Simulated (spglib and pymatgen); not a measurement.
Sc(P₂Ru₃)₂ in P-6m2

Space group P-6m2 (No. 187); a = b = 6.8921 Å, c = 3.6529 Å, α = β = 90.00°, γ = 120.00°

```
atom  site  symmetry       x       y       z
----  ----  --------  ------  ------  ------
Sc      1a      -6m2  0.0000  0.0000  0.0000
P       3k       mm2  0.1859  0.3718  0.5000
P       1e      -6m2  0.6667  0.3333  0.0000
Ru      3k       mm2  0.3933  0.1966  0.5000
Ru      3j       mm2  0.0716  0.5358  0.0000
```

How many optical modes are there at Γ, of which symmetry, and which show in IR and Raman spectra?

Point group -6m2, 11 atoms in the primitive cell, 33 modes. Γ = 3A1' + 3A2' + 8E' + 5A2'' + 3E''. Acoustic: E' + A2''. IR active: 7E' + 4A2''. Raman active: 3A1' + 7E' + 3E''. Silent: 3A2'. (Labels as in phonopy's character tables, standard setting.)

State what symmetry allows for the dielectric, piezoelectric and elastic tensors.


| Quantity | Result |
|---|---|
| Point group | -6m2 |
| Centre of inversion | no |
| Chiral (Sohncke) group | no |
| Spontaneous polarisation | forbidden |
| Dielectric tensor | 2 independent; non-zero ε11, ε22, ε33 |
| Piezoelectric tensor | 1 independent; non-zero d16, d21, d22 |
| Elastic tensor | 5 independent; non-zero C11, C12, C13, C22, C23, C33, C44, C55, C66 |

(Cartesian frame: a along x, b in the xy plane; Voigt indices.)

The structure is the DFT-relaxed one (GGA, GGA+U or r2SCAN) of Materials Project entry mp-1102487. By spglib and pymatgen, symprec 0.01 Å.
